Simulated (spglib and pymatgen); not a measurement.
Space group Pbam (No. 55); a = 7.464 Å, b = 8.855 Å, c = 5.939 Å, α = β = γ = 90.00°

| atom | site | symmetry | x | y | z |
|---|---|---|---|---|---|
| Nd | 4g | ..m | 0.1336 | 0.1707 | 0.0000 |
| Ti | 4f | ..2 | 0.0000 | 0.5000 | 0.2520 |
| Cr | 4h | ..m | 0.4003 | 0.3547 | 0.5000 |
| O | 8i | 1 | 0.3942 | 0.2038 | 0.2477 |
| O | 4g | ..m | 0.1613 | 0.4456 | 0.0000 |
| O | 4h | ..m | 0.1565 | 0.4286 | 0.5000 |
| O | 4e | ..2 | 0.0000 | 0.0000 | 0.2755 |

Question: What layers does a cut along (100) meet, and what is the surface unit cell?

Answer: Surface mesh 5.939 Å × 8.855 Å, angle 90.0°, area 52.59 Å². The stacking repeats (up to a lateral shift) every 7.464 Å. Layers (atoms within 0.1 Å grouped), per mesh:

| layer | height (Å) | atoms | formal charge | gap to next (Å) |
|---|---|---|---|---|
| 1 | 0.02 | O2 | -4 | 0.19 |
| 2 | 0.21 | Nd | +3 | 0.22 |
| 3 | 0.43 | O2 Cr | -1 | 0.77 |
| 4 | 1.20 | O2 Ti2 | +4 | 0.77 |
| 5 | 1.98 | Cr O2 | -1 | 0.22 |
| 6 | 2.20 | Nd | +3 | 0.19 |
| 7 | 2.39 | O2 | -4 | 1.36 |
| 8 | 3.75 | O2 | -4 | 0.19 |
| 9 | 3.94 | Nd | +3 | 0.22 |
| 10 | 4.16 | O2 Cr | -1 | 0.77 |
| 11 | 4.94 | O2 Ti2 | +4 | 0.77 |
| 12 | 5.71 | Cr O2 | -1 | 0.22 |
| 13 | 5.93 | Nd | +3 | 0.19 |
| 14 | 6.12 | O2 | -4 | 1.36 |

With formal charges Nd +3, Ti +4, Cr +3, O -2: the layers are charged, but a repeat unit that starts at layer 8 has no dipole, Tasker type II (non-polar for that cut).

Coordinates from mp-1199036 of the Materials Project (computed, not measured). By spglib and pymatgen, symprec 0.01 Å.
